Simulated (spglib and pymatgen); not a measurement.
**DyGaPd2 structure problem**

Here is the system:

```
DyGaPd2
1.0
    7.32080     0.00000     0.00000
    0.00000     7.08982     0.00000
    0.00000     0.00000     5.57863
Dy Ga Pd
4 4 8
Direct
  0.97003   0.75000   0.35547
  0.02997   0.25000   0.64453
  0.52997   0.25000   0.85547
  0.47003   0.75000   0.14453
  0.61602   0.75000   0.64322
  0.38398   0.25000   0.35678
  0.88398   0.25000   0.14322
  0.11602   0.75000   0.85678
  0.81661   0.55159   0.91182
  0.18339   0.44841   0.08818
  0.68339   0.44841   0.41182
  0.31661   0.55159   0.58818
  0.31661   0.94841   0.58818
  0.68339   0.05159   0.41182
  0.18339   0.05159   0.08818
  0.81661   0.94841   0.91182
```

**Question.** Find the space group, the conventional cell and the occupied Wyckoff positions.

**Answer.** Orthorhombic, point group mmm, Pearson symbol oP16; the primitive cell holds 16 atoms. Sites, in one of the equivalent choices of origin:

Space group Pnma (No. 62); a = 7.321 Å, b = 7.090 Å, c = 5.579 Å, α = β = γ = 90.00°

```json
[
 {"atom": "Dy", "site": "4c", "symmetry": ".m.", "x": "0.0300", "y": "0.2500", "z": "0.6445"},
 {"atom": "Ga", "site": "4c", "symmetry": ".m.", "x": "0.3840", "y": "0.2500", "z": "0.3568"},
 {"atom": "Pd", "site": "8d", "symmetry": "1", "x": "0.1834", "y": "0.0516", "z": "0.0882"}
]
```

Structure: Materials Project mp-1189769, relaxed with DFT. Analysis: spglib and pymatgen, 0.01 Å.
